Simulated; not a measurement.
Output of an unnamed-code run (abridged):

```
WARN dft: RAYON_NUM_THREADS=1 ignored (pool sized by the plan → 1); use --threads N
Pseudopotentials: kind: paw
Pseudopotential: H, paw, valence charge 1
Pseudopotential: N, paw, valence charge 5
Pseudopotential: Ca, paw, valence charge 10
Pseudopotential: K, paw, valence charge 9
Crystal: 44 atoms, lattice volume = 501.469 Å³
Basis set: ecut = 500 eV, 12713 PW (Γ), exchange–correlation on 200×360×200 points (64 copies of the dense FFT grid, shifted against one another)
Bands: 124, of which v1, the nominal top of the filled ones, is band 80 counted from 1 (79 counted from 0)
Symmetry: 1 space group operations
Space group: P1 (ITA 1), of the structure as read, at distance tolerance 7.9e-5 Å
k-points: 9 of 18 (time reversal used)
PAW frozen core: N, regenerated for the run's functional
PAW frozen core: Ca, regenerated for the run's functional
PAW frozen core: K, regenerated for the run's functional
Initial density: superposition of atomic densities (neutral atoms: chi_scale 0, normalization atom), corrected by the library's trained network
Initial wavefunctions: pseudopotential atomic-orbital guess
Eigensolver: davidson
Functional: x = r2scan, c = r2scan; τ floored in thin density (d = 2e-4 eV/Å³)
SCF iter   1: F=—  HF=-18447.455355 eV  |F-HF|=—  |Δ(HF+E_count)|=         —  Δρ=1.65e-2  dr2=1.11e0  dr2_τ=9.84e-1  ethr=1.77e-3  ⟨swp⟩=6.0  Hψ=4767  notcnv=0  defer=214
all-band conjugate gradients solve this SCF's bands
preconditioner: auto → LDOS
SCF iter   2: F=—  HF=-18447.921294 eV  |F-HF|=—  |Δ(HF+E_count)|=   4.66e-1  Δρ=2.24e-2  dr2=6.05e0  dr2_τ=2.23e-1  ethr=6.94e-4  ⟨swp⟩=3.0  Hψ=1977  notcnv=0  defer=303  recentre
SCF iter   3: F=—  HF=-18447.530732 eV  |F-HF|=—  |Δ(HF+E_count)|=   3.91e-1  Δρ=8.25e-3  dr2=3.62e-1  dr2_τ=1.12e-2  ethr=6.94e-4  ⟨swp⟩=3.0  Hψ=1435  notcnv=0  defer=303
SCF iter   4: F=—  HF=-18447.498970 eV  |F-HF|=—  |Δ(HF+E_count)|=   3.18e-2  Δρ=3.07e-3  dr2=8.74e-2  dr2_τ=4.02e-3  ethr=2.26e-4  ⟨swp⟩=2.1  Hψ=1375  notcnv=0  defer=297
SCF iter   5: F=—  HF=-18447.490743 eV  |F-HF|=—  |Δ(HF+E_count)|=   8.23e-3  Δρ=1.69e-3  dr2=3.23e-2  dr2_τ=8.75e-4  ethr=5.47e-5  ⟨swp⟩=2.0  Hψ=1127  notcnv=0  defer=297
SCF iter   6: F=—  HF=-18447.488536 eV  |F-HF|=—  |Δ(HF+E_count)|=   2.21e-3  Δρ=9.43e-4  dr2=8.30e-3  dr2_τ=2.11e-4  ethr=2.02e-5  ⟨swp⟩=1.0  Hψ=819  notcnv=0  defer=297
SCF iter   7: F=—  HF=-18447.487901 eV  |F-HF|=—  |Δ(HF+E_count)|=   6.35e-4  Δρ=4.47e-4  dr2=1.57e-3  dr2_τ=9.97e-5  ethr=5.19e-6  ⟨swp⟩=2.0  Hψ=1107  notcnv=0  defer=297
SCF iter   8: F=—  HF=-18447.487718 eV  |F-HF|=—  |Δ(HF+E_count)|=   1.84e-4  Δρ=2.08e-4  dr2=2.88e-4  dr2_τ=9.18e-6  ethr=9.84e-7  ⟨swp⟩=2.0  Hψ=1117  notcnv=0  defer=297
SCF iter   9: F=—  HF=-18447.487701 eV  |F-HF|=—  |Δ(HF+E_count)|=   1.72e-5  Δρ=1.01e-4  dr2=6.66e-5  dr2_τ=3.98e-6  ethr=1.80e-7  ⟨swp⟩=2.0  Hψ=876  notcnv=0  defer=297
SCF iter  10: F=—  HF=-18447.488048 eV  |F-HF|=—  |Δ(HF+E_count)|=   3.47e-4  Δρ=3.99e-5  dr2=7.22e-6  dr2_τ=5.18e-7  ethr=4.17e-8  ⟨swp⟩=1.9  Hψ=1182  notcnv=0  defer=297
SCF iter  11: F=—  HF=-18447.488048 eV  |F-HF|=—  |Δ(HF+E_count)|=   4.48e-7  Δρ=1.36e-5  dr2=1.10e-6  dr2_τ=6.51e-8  ethr=4.52e-9  ⟨swp⟩=2.0  Hψ=1087  notcnv=0  defer=297
SCF iter  12: F=—  HF=-18447.488048 eV  |F-HF|=—  |Δ(HF+E_count)|=   1.81e-7  Δρ=5.48e-6  dr2=1.45e-7  dr2_τ=1.30e-8  ethr=6.88e-10  ⟨swp⟩=2.0  Hψ=1144  notcnv=0  defer=297
SCF iter  13: F=-18447.488048 eV  HF=-18447.488048 eV  |F-HF|=7.46e-9  |Δ(HF+E_count)|=   3.29e-8  Δρ=2.41e-6  dr2=2.82e-8  dr2_τ=3.07e-9  ethr=6.25e-11  ⟨swp⟩=16.2  Hψ=6478  notcnv=0
SCF 1 converged in 13 iterations: F = -18447.488048 eV  dr2 = 2.82e-8
SCF converged after 13 iterations
Free energy (F): -18447.488048 eV
Harris-Foulkes:  -18447.488048 eV  (|F-HF|=7.46e-9)
Internal energy: -18447.444698 eV  (E = F + TS)
E sigma→0 (E₀):  -18447.466373 eV
Entropy (-TS):   -0.043351 eV (-0.985 meV/atom)
Fermi energy:    2.871084 eV
--- Per-component energies (eV) ---
  E_band       = -1480.986168
  E_kinetic    = 3958.734012
  E_local      = -10027.766037  (includes V_loc(G=0)·N_el)
  E_nonlocal   = 881.752121
  E_hartree    = 3468.842977
  E_xc         = -1993.646133
  E_vxc        = -2817.603079  (∫ρ·V_xc dr)
  E_paw        = -8154.778518  (= ΣΔE_a)
  E_vpaw       = -583.454842  (= ΣTr[D̂ρ^β])
  E_aug_tail   = -0.008812  (compensation charges beyond the density's cutoff)
  E_vtau       = 169.676131  (kinetic-family band-sum trace: ∫τ·v_τ [+ j·A + Jᵃ·Aᵃ] dr)
  E_ewald      = -6578.552132
  E_core_change = -2.022177  (= ΣΔE_core)
  E_smearing   = -0.043351  (= −TS)
  E_closure    = 0.000000  (closes the sum)
  Σ components = -18447.488048   (vs F -18447.488048, Δ=0.00e0)
--- Forces (eV/Å), atoms counted from 1 ---
  atom   1  H      3.33293536    -0.23138289     0.84489003
  atom   2  H      1.40193714    -0.70511500    -0.44300581
  atom   3  H     -2.11664794     0.89538690    -0.64184440
  atom   4  H      4.71764907     0.89225400     1.01715523
  atom   5  H     -0.36158812    -2.13212000     0.31075880
  atom   6  H      0.00481787    -0.94333687    -0.33281181
   [... 33 lines left out ...]
  atom  40  K      0.06044660     0.66396447     2.11012746
  atom  41  H     -4.30408220     0.38093173    -2.22377404
  atom  42  H      3.30884582    -0.14786401     1.98836753
  atom  43  H      2.40583256    -0.72006521     1.79594532
  atom  44  H     -2.38529660     0.87818093    -0.50945156
  max |Σ_I F_I| component: 4.06e-5 eV/Å
--- Stress (GPa, compression-positive) ---
      -10.657958       0.703619      -2.019223
        0.703620      -9.204845       0.401826
       -2.019222       0.401824       3.497398
  P = ⅓ Tr σ = -5.4551 GPa (-54.551 kbar)
  The stress holds the Pulay correction. Without it, at fixed plane waves, as pw.x and ABINIT print it: P = -5.5039 GPa
--- Band table (eV; the first three rows and the last of 9) ---
  k-point 0: bands = ["-37.4201", "-37.1084", "-36.9682", "-36.6846", "-28.1340", "-27.8226", "-27.7289", "-27.6341", "-17.8521", "-17.7231", "-17.6229", "-17.4927", "-17.4475", "-17.3322", "-17.3004", "-17.2831", "-17.2658", "-17.0704", "-17.0178", [...]
  k-point 1: bands = ["-37.4191", "-37.1095", "-36.9669", "-36.6860", "-28.1340", "-27.8226", "-27.7289", "-27.6341", "-17.7517", "-17.6739", "-17.6156", "-17.4732", "-17.4341", "-17.3244", "-17.3159", "-17.3068", "-17.2641", "-17.1590", "-17.0349", [...]
  k-point 2: bands = ["-37.4201", "-37.1084", "-36.9682", "-36.6847", "-28.1340", "-27.8226", "-27.7289", "-27.6341", "-17.8520", "-17.7230", "-17.6226", "-17.4925", "-17.4475", "-17.3322", "-17.3003", "-17.2828", "-17.2660", "-17.0705", "-17.0178", [...]
  k-point 8: bands = ["-37.4201", "-37.1084", "-36.9682", "-36.6846", "-28.1339", "-27.8226", "-27.7289", "-27.6341", "-17.8523", "-17.7233", "-17.6235", "-17.4928", "-17.4475", "-17.3325", "-17.3008", "-17.2838", "-17.2662", "-17.0708", "-17.0178", [...]
```

The structure:

```xyz
44
Lattice="6.7670 0.0000 0.0000 0.0000 11.6800 0.0000 -1.9035 0.0000 6.3446" Properties=species:S:1:pos:R:3 pbc="T T T"
H      4.0728     1.9537     3.5132
H     -0.2196     7.8439     6.0649
H      0.7868     9.7221     2.7572
H      4.9633     3.8023     0.3042
H      2.7849     4.6719     1.0560
H      3.0368    10.5986     2.2803
H      2.1309     6.9651     5.4316
H      1.8927     1.0986     4.0923
N      1.0292     1.0422     1.0924
N      4.7022     6.8357     2.0440
N      3.7920    10.5705     5.2620
N      0.1077     4.7689     4.3808
N      5.2017     2.0100     3.6596
N     -1.2025     7.9113     5.9751
N     -0.2909     9.7611     2.7727
N      6.2490     3.9286     0.4373
Ca     0.4134     3.0098     2.6524
Ca     5.3505     8.9248     0.6907
Ca     4.4092     8.7071     3.7324
Ca    -0.5230     2.8913     5.8101
H      3.4173     3.4177     1.8000
H      2.3582     9.1815     1.3090
H      1.4333     8.2844     4.4762
H      2.3456     2.2949     4.9738
H      0.2494     0.2151     1.3524
H      5.6224     6.0827     1.8339
H      4.4571    11.5175     4.9767
H     -0.7753     5.6211     4.5688
H      5.5711     0.9159     3.8604
H     -1.6841     6.7176     5.6088
H     -0.7578    10.8063     2.4376
H      6.4544     4.9983     0.7029
N      2.4433     2.7465     1.4620
N      3.3588     8.2979     1.6253
N      2.4389     9.0678     5.0067
N      1.5176     3.1450     4.3877
K      1.2592     6.8534     1.7971
K      4.6767     1.0516     1.3275
K      3.7347     4.7479     4.5753
K      0.3150    10.6819     4.8743
H      2.1440     0.7405     1.7910
H      3.7565     6.6054     1.3703
H      2.9037    10.9503     4.6440
H      1.0702     5.0014     4.8107
```

**Question.** What input produced this log?

**Answer.** Other spellings and defaults could give the same log, and not every line can be read from it. The input that was run (DFT, r2SCAN, plane waves, default PAW files made with PBE):

Input for the unnamed code:
```yaml
# KCa(H2N)3
crystal:
  lattice:
    - [6.76700000, 0.00000000, 0.00000000]
    - [0.00000000, 11.68000000, 0.00000000]
    - [-1.90347600, 0.00000000, 6.34461600]
  atoms:
    - { symbol: H, position_ang: [4.07276006, 1.95366688, 3.51316615] }
    - { symbol: H, position_ang: [-0.21956142, 7.84394928, 6.06485650] }
    - { symbol: H, position_ang: [0.78684421, 9.72211664, 2.75717978] }
    - { symbol: H, position_ang: [4.96325291, 3.80227216, 0.30421799] }
    - { symbol: H, position_ang: [2.78494648, 4.67192992, 1.05604864] }
    - { symbol: H, position_ang: [3.03684558, 10.59863056, 2.28026134] }
    - { symbol: H, position_ang: [2.13093624, 6.96505264, 5.43160672] }
    - { symbol: H, position_ang: [1.89272976, 1.09856240, 4.09232808] }
    - { symbol: N, position_ang: [1.02919843, 1.04215968, 1.09237157] }
    - { symbol: N, position_ang: [4.70221978, 6.83573168, 2.04396246] }
    - { symbol: N, position_ang: [3.79202190, 10.57048176, 5.26202148] }
    - { symbol: N, position_ang: [0.10768011, 4.76894400, 4.38082411] }
    - { symbol: N, position_ang: [5.20165636, 2.00997616, 3.65962527] }
    - { symbol: N, position_ang: [-1.20249477, 7.91131952, 5.97506115] }
    - { symbol: N, position_ang: [-0.29089528, 9.76110448, 2.77274312] }
    - { symbol: N, position_ang: [6.24900881, 3.92863808, 0.43727728] }
    - { symbol: Ca, position_ang: [0.41339803, 3.00977248, 2.65241748] }
    - { symbol: Ca, position_ang: [5.35047374, 8.92481648, 0.69073200] }
    - { symbol: Ca, position_ang: [4.40918124, 8.70710128, 3.73242973] }
    - { symbol: Ca, position_ang: [-0.52295524, 2.89129056, 5.81007576] }
    - { symbol: H, position_ang: [3.41731488, 3.41768480, 1.79998025] }
    - { symbol: H, position_ang: [2.35820709, 9.18150784, 1.30898311] }
    - { symbol: H, position_ang: [1.43325879, 8.28443712, 4.47619638] }
    - { symbol: H, position_ang: [2.34560976, 2.29487472, 4.97376020] }
    - { symbol: H, position_ang: [0.24937129, 0.21512224, 1.35243104] }
    - { symbol: H, position_ang: [5.62239756, 6.08273376, 1.83389857] }
    - { symbol: H, position_ang: [4.45711897, 11.51747280, 4.97668507] }
    - { symbol: H, position_ang: [-0.77530894, 5.62111680, 4.56881508] }
    - { symbol: H, position_ang: [5.57113593, 0.91586384, 3.86038795] }
    - { symbol: H, position_ang: [-1.68410084, 6.71758848, 5.60879916] }
    - { symbol: H, position_ang: [-0.75776599, 10.80627760, 2.43755071] }
    - { symbol: H, position_ang: [6.45440017, 4.99829248, 0.70293904] }
    - { symbol: N, position_ang: [2.44331981, 2.74645856, 1.46200890] }
    - { symbol: N, position_ang: [3.35882590, 8.29790416, 1.62533835] }
    - { symbol: N, position_ang: [2.43891985, 9.06779136, 5.00671413] }
    - { symbol: N, position_ang: [1.51761008, 3.14501520, 4.38766361] }
    - { symbol: K, position_ang: [1.25916560, 6.85336848, 1.79706173] }
    - { symbol: K, position_ang: [4.67674506, 1.05159712, 1.32749669] }
    - { symbol: K, position_ang: [3.73467003, 4.74787328, 4.57529928] }
    - { symbol: K, position_ang: [0.31497264, 10.68188560, 4.87432103] }
    - { symbol: H, position_ang: [2.14399973, 0.74045360, 1.79103434] }
    - { symbol: H, position_ang: [3.75646094, 6.60541376, 1.37025941] }
    - { symbol: H, position_ang: [2.90372151, 10.95033872, 4.64398609] }
    - { symbol: H, position_ang: [1.07020224, 5.00142272, 4.81074164] }
basis:
  ecutwfc: 500.0
kpoints:
  mp_grid: { grid: [3, 2, 3], shift: [0.5, 0.5, 0.5] }
hamiltonian:
  xc: r2scan
  pseudopotentials: { kind: paw }
scf:
  occupations: { method: fermi_dirac, width: 0.05 }
output:
  forces: true
  eigenvalues: true
  stress: true
```

The starting cell comes from a database of published, mostly measured structures (it also holds non-ambient and calculated ones), without a prior relaxation at this level. Its atoms were displaced at random from the sites of space group no. 14. With a pressure of about -5 GPa the cell is away from its equilibrium volume at this level. Forces in this geometry exceed 1 eV/Å. The unnamed code's pressure includes its estimate of the finite-basis (Pulay) stress. A gap is left out here, as mesh or smearing make it unsure.

The unnamed code is an electronic-structure program.
